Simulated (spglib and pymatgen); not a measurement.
Space group F-43m (No. 216); a = b = c = 7.0120 Å, α = β = γ = 90.00°

| atom | site | symmetry | x | y | z |
|---|---|---|---|---|---|
| Sc | 4a | -43m | 0.0000 | 0.0000 | 0.0000 |
| In | 4d | -43m | 0.7500 | 0.7500 | 0.7500 |
| Cu | 16e | .3m | 0.1252 | 0.1252 | 0.3748 |

In the conventional cell, repeated periodically, the In atom at (0.7500, 0.7500, 0.7500) of the first cell is replaced by Y; no atom relaxes.

Question: Which space group has the crystal after this change?

Answer: Cubic, point group -43m (order 24, from 24), Pearson symbol cP24. Geometry alone; nothing is said of energy. Sites in one of the equivalent settings:

Space group P-43m (No. 215); a = b = c = 7.0120 Å, α = β = γ = 90.00°

```json
[
 {"atom": "Sc", "site": "4e", "symmetry": ".3m", "x": "0.7500", "y": "0.7500", "z": "0.7500"},
 {"atom": "In", "site": "3d", "symmetry": "-42.m", "x": "0.0000", "y": "0.0000", "z": "0.5000"},
 {"atom": "Cu", "site": "12i", "symmetry": "..m", "x": "0.1249", "y": "0.3752", "z": "0.3752"},
 {"atom": "Cu", "site": "4e", "symmetry": ".3m", "x": "0.1249", "y": "0.1249", "z": "0.1249"},
 {"atom": "Y", "site": "1b", "symmetry": "-43m", "x": "0.5000", "y": "0.5000", "z": "0.5000"}
]
```

Coordinates from mp-13240 of the Materials Project (computed, not measured). Worked out with spglib and pymatgen to 0.01 Å.
